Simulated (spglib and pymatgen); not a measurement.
# Mg₃Cd in P6₃/mmc

```cif
data_Cd2Mg6
_chemical_formula_sum 'Mg6 Cd2'
_space_group_name_H-M_alt 'P63/mmc'
_space_group_IT_number 194
_space_group_name_Hall '-P 6c 2c'
_cell_length_a 6.30026
_cell_length_b 6.30026
_cell_length_c 4.94693
_cell_angle_alpha 90.000
_cell_angle_beta 90.000
_cell_angle_gamma 120.000
loop_
_atom_site_label
_atom_site_type_symbol
_atom_site_symmetry_multiplicity
_atom_site_Wyckoff_symbol
_atom_site_fract_x
_atom_site_fract_y
_atom_site_fract_z
_atom_site_occupancy
Mg1 Mg 6 h 0.33506 0.16753 0.25000 1
Cd1 Cd 2 c 0.33333 0.66667 0.25000 1
```

Question: Decompose the zone-centre vibrations into irreducible representations and say which are IR or Raman active.

Answer: Point group 6/mmm, 8 atoms in the primitive cell, 24 modes. Γ = A1g + A2g + 2B1g + E1g + 3E2g + 2A2u + B1u + B2u + 3E1u + E2u. Acoustic: A2u + E1u. IR active: A2u + 2E1u. Raman active: A1g + E1g + 3E2g. Silent: A2g + 2B1g + B1u + B2u + E2u. (Labels as in phonopy's character tables, standard setting.)

Question: Which tensor components does the point group allow?

Answer: 
| Item | Result |
|---|---|
| Point group | 6/mmm |
| Centre of inversion | yes |
| Chiral (Sohncke) group | no |
| Spontaneous polarisation | forbidden |
| Dielectric tensor | 2 independent; non-zero ε11, ε22, ε33 |
| Piezoelectric tensor | all zero |
| Elastic tensor | 5 independent; non-zero C11, C12, C13, C22, C23, C33, C44, C55, C66 |

(Cartesian frame: a along x, b in the xy plane; Voigt indices.)

Structure: Materials Project mp-30490, relaxed with DFT. Analysis: spglib and pymatgen, 0.01 Å.
